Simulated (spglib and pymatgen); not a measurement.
**La3Cu3Bi4 in I-43d**

Space group I-43d (No. 220); a = b = c = 10.0827 Å, α = β = γ = 90.00°

```json
[
 {"atom": "La", "site": "12b", "symmetry": "-4..", "x": "0.1250", "y": "0.5000", "z": "0.2500"},
 {"atom": "Cu", "site": "12a", "symmetry": "-4..", "x": "0.0000", "y": "0.2500", "z": "0.3750"},
 {"atom": "Bi", "site": "16c", "symmetry": ".3.", "x": "0.1698", "y": "0.1698", "z": "0.1698"}
]
```

Problem. How many optical modes are there at Γ, of which symmetry, and which show in IR and Raman spectra?

Solution. Point group -43m, 20 atoms in the primitive cell, 60 modes. Γ = A1 + 3A2 + 4E + 7T1 + 9T2. Acoustic: T2. IR active: 8T2. Raman active: A1 + 4E + 8T2. Silent: 3A2 + 7T1. (Labels as in phonopy's character tables, standard setting.)

The structure is the DFT-relaxed one (GGA, GGA+U or r2SCAN) of Materials Project entry mp-1105893. Worked out with spglib and pymatgen to 0.01 Å.
